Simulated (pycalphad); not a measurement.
An equivalent pycalphad script:

```python
from pycalphad import Database, equilibrium, calculate, variables as v
import numpy as np
db = Database('COST507.tdb')
comps = ['TI', 'TA', 'VA']
phases = ['BCC_A2', 'HCP_A3', 'LIQUID']
eq = equilibrium(db, comps, phases, {v.X('TA'): 0.0107, v.T: np.arange(2850, 499, -50), v.P: 101325, v.N: 1}, output=['HM', 'SM'])
```

All values are pycalphad results on the COST 507 light-alloy database (1999) (1 atm), not direct measurements. The database dates from 1999; later assessments differ in places, in temperatures and in the compounds included. Amounts are mole fractions of atoms. Kinetics are ignored, which matters at the lower temperatures.

Results at three of the temperatures:

```
T = 1250.00 K, P = 101325 Pa, N = 1 mol of atoms
G = -63022 J/mol, H = 32913 J/mol, S = 76.75 J/(mol K)  (SER reference)
chemical potentials (J/mol): Ti -62547, Ta -106983
phase             fraction      x(Ti)      x(Ta)
BCC_A2              1.0000     0.9893     0.0107
```

```
T = 1150.00 K, P = 101325 Pa, N = 1 mol of atoms
G = -55469 J/mol, H = 29959 J/mol, S = 74.29 J/(mol K)  (SER reference)
chemical potentials (J/mol): Ti -55038, Ta -95348
phase             fraction      x(Ti)      x(Ta)
BCC_A2              1.0000     0.9893     0.0107
```

```
T = 1100.00 K, P = 101325 Pa, N = 1 mol of atoms
G = -51896 J/mol, H = 24174 J/mol, S = 69.15 J/(mol K)  (SER reference)
chemical potentials (J/mol): Ti -51584, Ta -80750
phase             fraction      x(Ti)      x(Ta)
HCP_A3              1.0000     0.9893     0.0107
```

Changes of the phase set, refined by bisection:

| T (°C) | phases above | phases below |
|---|---|---|
| 1681.8 | liquid | bcc + liquid |
| 1676.6 | bcc + liquid | bcc |
| 865.2 | bcc | bcc + hcp |
| 836.3 | bcc + hcp | hcp |
| 315.0 | hcp | bcc + hcp |

BCC_A2 is bcc; HCP_A3 is hcp.
